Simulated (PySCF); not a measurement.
C$_{3}$H$_{6}$FNOSi, singlet, geometry from GFN2-xTB. Base run: HF/6-31G, polarisability in PySCF.

PySCF was given this input:
```python
from pyscf import gto, scf
from pyscf.prop import polarizability

mol = gto.Mole()
mol.atom = '''
    C    -1.86216021    1.14048715    0.21873277
    Si   -0.63044113   -0.18550239   -0.32874018
    C    -0.98796506   -1.94899219    0.25177659
    F    -0.55825725   -0.18174860   -1.94084591
    N     0.97683443    0.27146045    0.09160771
    C     1.87756885    0.54725535    0.81410369
    O     2.79794512    0.82464973    1.45415786
    H    -1.58406841    2.11145074   -0.18194225
    H    -2.86453288    0.91583817   -0.13401303
    H    -1.90569619    1.23035429    1.29980750
    H    -0.95953342   -2.03180701    1.33389191
    H    -0.25407515   -2.64148906   -0.15129580
    H    -1.96766607   -2.28149921   -0.07866761
'''
mol.basis = '6-31g'
mol.verbose = 4
mol.build()

mf = scf.RHF(mol)
mf.kernel()
alpha = mf.Polarizability().polarizability()[2, 2]
print('alpha_zz =', alpha)
```

Each row names what was changed in the base input (with any setting that the change needs).

```tsv
change	alpha_zz (bohr³)	basis functions	core-seconds (rough)
base	45.54	79	2
functional = lda,vwn	49.99	79	10
basis = STO-3G	27.31	45	0.4
functional = pbe	…	79	20
finite field (a.u.) = 0.001; conv_tol = 1e-6	45.59	79	2
finite field (a.u.) = 0.005; conv_tol = 1e-11	45.54	79	2
finite field (a.u.) = 2e-4; conv_tol = 1e-11	45.54	79	2
basis = cc-pVDZ	47.96	132	10
finite field (a.u.) = 0.001; conv_tol = 1e-11	45.54	79	2
basis = 6-31G*	46.86	114	5
functional = pbe0	…	79	20
functional = camb3lyp	47.89	79	40
```

**Question.** Some entries are withheld; supply them.

**Answer.** 
- functional = pbe, alpha_zz (bohr³): 49.68
- functional = pbe0, alpha_zz (bohr³): 48.29

Finite-field rows take the second difference of the energy in a field along z; a small field with loose convergence shows SCF noise divided by the square of the field, and a large one adds hyperpolarisability.
